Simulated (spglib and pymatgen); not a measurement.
Space group Amm2 (No. 38); a = 3.909 Å, b = 4.518 Å, c = 6.110 Å, α = β = γ = 90.00°

```json
[
 {"atom": "Pr", "site": "2a", "symmetry": "mm2", "x": "0.0000", "y": "0.0000", "z": "0.0024"},
 {"atom": "Ni", "site": "2b", "symmetry": "mm2", "x": "0.5000", "y": "0.5000", "z": "0.1139"},
 {"atom": "C", "site": "4e", "symmetry": "m..", "x": "0.5000", "y": "0.1503", "z": "0.3043"}
]
```

**Question.** List all atoms of the conventional cell.

**Answer.** 8 atoms, in fractional coordinates:

| atom | x | y | z |
|---|---|---|---|
| Pr | 0.0000 | 0.0000 | 0.0024 |
| Pr | 0.0000 | 0.5000 | 0.5024 |
| Ni | 0.5000 | 0.0000 | 0.6139 |
| Ni | 0.5000 | 0.5000 | 0.1139 |
| C | 0.5000 | 0.1503 | 0.3043 |
| C | 0.5000 | 0.3497 | 0.8043 |
| C | 0.5000 | 0.6503 | 0.8043 |
| C | 0.5000 | 0.8497 | 0.3043 |

Coordinates from mp-9312 of the Materials Project (computed, not measured). Worked out with spglib and pymatgen to 0.01 Å.
